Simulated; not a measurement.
The gradient vanishes at this geometry of [W(Cp)2H]+ (point group Cs).

```xyz
22

W      0.1671    -0.3394     0.3001
C      1.3571     1.2019    -0.8782
C      2.3438     0.4723    -0.1584
C      2.0703     0.6190     1.2197
C      0.9382     1.4748     1.4065
C      0.5069     1.8472     0.0874
H      1.3175     1.3192    -1.9601
H      3.1469    -0.1213    -0.5927
H      2.6157     0.1098     2.0189
H      0.5699     1.8677     2.3527
H     -0.2760     2.5672    -0.1417
C     -1.5721    -1.8707     0.4310
C     -1.1330    -1.9046    -0.9113
C     -1.2691    -0.5938    -1.4471
C     -1.8553     0.2323    -0.4245
C     -2.0349    -0.5574     0.7625
H     -1.5159    -2.7143     1.1242
H     -0.7305    -2.7723    -1.4320
H     -1.0530    -0.3016    -2.4736
H     -2.1886     1.2596    -0.5567
H     -2.5419    -0.2594     1.6787
H      1.1379    -1.5357    -0.4059
```
Charge +1, spin multiplicity 1.

Q: A frequency calculation with PBE0/def2-SVP with def2 ECPs, restricted as run follows. What does it show?

A: Minimum. Vibrational wavenumbers (cm⁻¹): 54, 98, 158, 264, 318, 328, 359, 391, 400, 588, 595, 609 (the lowest ones).  Spin–orbit coupling is left out, which matters for heavy atoms.
